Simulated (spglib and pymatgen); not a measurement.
**TiHg: one structure**

A powder of TiHg is tetragonal.

Simulated powder pattern, Ag Kα, λ = 0.560885 Å (kinematic, ideal powder, no thermal factors, no anomalous dispersion; the 18 strongest lines at most, above 1 %, up to 2θ = 30°):

| 2θ (°) | I/Imax (%) |
|---|---|
| 7.84 | 32 |
| 10.67 | 32 |
| 13.26 | 100 |
| 15.11 | 35 |
| 15.72 | 16 |
| 17.05 | 20 |
| 19.04 | 15 |
| 21.44 | 13 |
| 21.88 | 25 |
| 22.86 | 9.3 |
| 23.68 | 2.1 |
| 24.00 | 8.1 |
| 25.29 | 32 |
| 26.03 | 15 |
| 26.70 | 14 |
| 28.21 | 5.1 |
| 28.82 | 9.5 |

### Question
Assign Miller indices and find the cell.

### Answer
Centring P, a = b = 3.0156 Å, c = 4.1011 Å, α = β = γ = 90.00°. Lines: 7.84° (001), 10.67° (100), 13.26° (101), 15.11° (110), 15.72° (002), 17.05° (111), 19.04° (102), 21.44° (200), 21.88° (112), 22.86° (201), 23.68° (003), 24.00° (210), 25.29° (211), 26.03° (103), 26.70° (202), 28.21° (113), 28.82° (212). The structure behind the pattern has space group P4/mmm (No. 123); the lines alone need not fix it.

Coordinates from mp-1526 of the Materials Project (computed, not measured). Analysis: spglib and pymatgen, 0.01 Å.
